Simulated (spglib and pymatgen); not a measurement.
# EuGaCu in C2/m

Space group C2/m (No. 12); a = 10.199 Å, b = 4.495 Å, c = 7.398 Å, α = 90.00°, β = 133.25°, γ = 90.00°

```json
[
 {"atom": "Eu", "site": "4i", "symmetry": "m", "x": "0.2455", "y": "0.0000", "z": "0.6892"},
 {"atom": "Ga", "site": "4i", "symmetry": "m", "x": "0.0673", "y": "0.0000", "z": "0.8986"},
 {"atom": "Cu", "site": "4i", "symmetry": "m", "x": "0.4301", "y": "0.0000", "z": "0.2657"}
]
```

Generate every atomic position in the conventional cell.

12 atoms, in fractional coordinates:

```csv
atom,x,y,z
Eu,0.2455,0.0000,0.6892
Eu,0.2545,0.5000,0.3108
Eu,0.7455,0.5000,0.6892
Eu,0.7545,0.0000,0.3108
Ga,0.0673,0.0000,0.8986
Ga,0.4327,0.5000,0.1014
Ga,0.5673,0.5000,0.8986
Ga,0.9327,0.0000,0.1014
Cu,0.0699,0.5000,0.7343
Cu,0.4301,0.0000,0.2657
Cu,0.5699,0.0000,0.7343
Cu,0.9301,0.5000,0.2657
```

The structure is the DFT-relaxed one (GGA, GGA+U or r2SCAN) of Materials Project entry mp-1225215. (spglib and pymatgen; tolerance 0.01 Å.)
